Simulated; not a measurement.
DFT, PBE, plane waves, the program's default PAW files: cubic fluorite HfO2, atoms displaced (Hf32O64), 96 atoms. Basis and mesh were picked for this test and aren't claimed converged.

Input for the program:
```yaml
crystal:
  lattice:
    - [10.16, 0.0, 0.0]
    - [0.0, 10.16, 0.0]
    - [0.0, 0.0, 10.16]
  atoms:
    - { symbol: Hf, position: [0.00054, 0.00034, 0.000793] }
    - { symbol: Hf, position: [0.995958, 0.250565, 0.25212] }
    - { symbol: Hf, position: [0.246399, 0.99972, 0.246389] }
    - { symbol: Hf, position: [0.250601, 0.250755, 0.996555] }
    - { symbol: Hf, position: [0.992997, 0.004302, 0.500551] }
    - { symbol: Hf, position: [0.001663, 0.250361, 0.748087] }
    - { symbol: Hf, position: [0.250814, 0.002482, 0.752676] }
... (86 lines of coordinates left out) ...
    - { symbol: O, position: [0.622547, 0.873531, 0.621973] }
    - { symbol: O, position: [0.87242, 0.875345, 0.626196] }
    - { symbol: O, position: [0.631662, 0.62767, 0.874249] }
kpoints:
  mp_grid: { grid: [1, 1, 1] }
hamiltonian:
  xc: pbe
  pseudopotentials: { kind: paw }
scf:
  occupations: { method: fixed }
  convergence: { dr2_threshold: 0.00000000001 }
output:
  forces: true
```

```bash
OMP_NUM_THREADS=16 DFT_TIMINGS=1 dft run --backend cpu --threads 16 --max-ram 200GiB --events-out run.ndjson --runs-dir run.runs --progress --plain run.yaml
```

The program reports k-points after symmetry: 1, bands at the start: 730, electrons: 1216, plane waves at Γ: 20377, cutoff (eV): 420, FFT grid: 72×72×72, symmetry operations: 1.

Hardware: Arm Neoverse V2, 96 cores on 1 socket, no SMT, 1 L3 cache group.

On 16 threads this takes 9.8 s. Wall times, medians of two to five repeats, each run alone on the node (launch to exit). Unless noted, each process is bound to its own block of adjacent cores. Build: release build for Arm (Neoverse V2), one process with threads. Other compilers and libraries give other times. Scratch files lie in a memory file system.

### Question
Make this run faster without changing its result beyond 1.0 meV/atom in energy, 10 meV/Å in forces (largest component). Keep to 16 cores.

### Answer
Several could match; the one computed here: going from scf.convergence.dr2_threshold = 1e-11 eV to scf.convergence.dr2_threshold = 0.001 eV, the fastest of the measured ones that keep the result.

```diff
-  convergence: { dr2_threshold: 0.00000000001 }
+  convergence: { dr2_threshold: 0.001 }
```

Time: 9.8 s to 5.0 s (2.0× as fast). The largest move is in band solves (diag): 8.3 s to 3.9 s. The band solves carry the change: the iterations make 19098 against 8618 applications of H to a band, at 0.43 against 0.46 ms of diag time each. As resolved by the program: residual threshold (eV) 1e-11 against 0.001. SCF iterations go from 15 to 6; applications of H to a band go from 19230 to 8750. These two results differ by: energy under 0.001 meV/atom, forces (largest component) 0.89 meV/Å. Others tried: scf.convergence.dr2_threshold = 1e-06 (default) (6.0 s); scf.convergence.dr2_threshold = 1e-05 eV (6.1 s); scf.convergence.dr2_threshold = 1e-09 eV (8.0 s). 2 planned settings were not run, for want of time.
